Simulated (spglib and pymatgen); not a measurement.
Space group P3m1 (No. 156); a = b = 4.491 Å, c = 7.341 Å, α = β = 90.00°, γ = 120.00°

```csv
atom,site,symmetry,x,y,z
Cd,1c,3m.,0.6667,0.3333,0.4837
Cd,1a,3m.,0.0000,0.0000,0.0151
Te,1a,3m.,0.0000,0.0000,0.6279
Se,1c,3m.,0.6667,0.3333,0.1213
```

Which lines does a powder of this crystal give with Cu Kα radiation (λ = 1.54184 Å)?

Simulated powder pattern, Cu Kα, λ = 1.54184 Å (kinematic, ideal powder, no thermal factors, no anomalous dispersion; the 30 strongest lines at most, above 1 %, up to 2θ = 90°):

```
2θ (°)  d (Å)  I/Imax (%)                    hkl
------  -----  ----------  ---------------------
12.06   7.341         2.5                 (0001)
22.86   3.890         100             (1 0 -1 0)
24.25   3.671          54                 (0002)
25.92   3.437          65  (0 1 -1 1)+(1 0 -1 1)
33.57   2.670          44  (0 1 -1 2)+(1 0 -1 2)
40.16   2.246          87             (1 1 -2 0)
43.70   2.071          85  (1 0 -1 3)+(0 1 -1 3)
46.71   1.945          14             (2 0 -2 0)
47.46   1.916          52             (1 1 -2 2)
48.42   1.880          11  (2 0 -2 1)+(0 2 -2 1)
53.31   1.718          11  (2 0 -2 2)+(0 2 -2 2)
55.35   1.660         1.9  (0 1 -1 4)+(1 0 -1 4)
55.54   1.655         1.3             (1 1 -2 3)
60.84   1.523          31  (0 2 -2 3)+(2 0 -2 3)
63.26   1.470          11             (2 1 -3 0)
64.66   1.441         9.4  (1 2 -3 1)+(2 1 -3 1)
68.28   1.374          20  (1 0 -1 5)+(0 1 -1 5)
68.79   1.365          10  (1 2 -3 2)+(2 1 -3 2)
72.97   1.297          14             (3 0 -3 0)
75.43   1.260          32  (2 1 -3 3)+(1 2 -3 3)
77.71   1.229         3.1             (1 1 -2 5)
78.11   1.224         1.7                 (0006)
78.19   1.223          12  (3 0 -3 2)+(0 3 -3 2)
82.28   1.172          12  (0 2 -2 5)+(2 0 -2 5)
82.68   1.167         2.8  (0 1 -1 6)+(1 0 -1 6)
84.43   1.147         1.1  (1 2 -3 4)+(2 1 -3 4)
86.72   1.123         9.3             (2 2 -4 0)
```

Coordinates from mp-1226939 of the Materials Project (computed, not measured). By spglib and pymatgen, symprec 0.01 Å.
